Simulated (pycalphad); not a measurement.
**Effect of Zn content in Al-Zn**

Source of the numbers: pycalphad with the COST 507 light-alloy database (1999); pressure 1 atm. The database dates from 1999; later assessments differ in places, in temperatures and in the compounds included. Phase fractions are per mole of atoms.

| alloy | liquidus (K) | first solid | solidus (K) | phases at 670 K |
|---|---|---|---|---|
| Al-23.7Zn (at.%) | 854 | fcc | 763 | fcc 1.00 |
| Al-47.4Zn (at.%) | 794 | fcc | 705 | fcc 1.00 |
| Al-71.1Zn (at.%) | 729 | fcc | 654 | fcc 0.62, liquid 0.38 |
| Al-94.8Zn (at.%) | 674 | hcp (Zn) | 654 | liquid 0.72, hcp (Zn) 0.28 |
